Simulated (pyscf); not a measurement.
Structures and frequencies: ωB97X-D3(BJ)/def2-SVP in PySCF.

**Question.** For the elementary gas-phase step F–SiH₃ + HO–SiH₃ + HF → H₃Si–O–SiH₃ + HF + HF (singlet surface; F–Si, H–O, F–H broken, O–Si, F–H, F–H formed), what barrier and reaction energy does ωB97M-D3(BJ)/def2-TZVP give, measured from the separated reactants?

**Answer.** ΔE‡ = 5.5 kcal/mol, ΔE = +6.5 kcal/mol. Zero-point energy shifts the barrier by +1.9 kcal/mol. It is a multi-bond step, with an imaginary mode of 680i cm⁻¹. On the reactant side the descent ends in an adduct with a O–Si contact, 0.3 kcal/mol under the separated species and 4.2 kcal/mol under the saddle at ωB97X-D3(BJ)/def2-TZVP. On the product side the descent ends in a bound adduct, 15.5 kcal/mol under the separated species and 14.4 kcal/mol under the saddle at ωB97X-D3(BJ)/def2-TZVP. At ωB97M-D3(BJ) the saddle lies under the separated products, which points to a path from their complex (located at ωB97X-D3(BJ) alone), and parting the products costs more than the saddle. What is counted as formed (O–Si) is already present as a longer contact in the reactant adduct; forming that adduct is a step of its own. One saddle was located; it need not be the lowest between these sides.
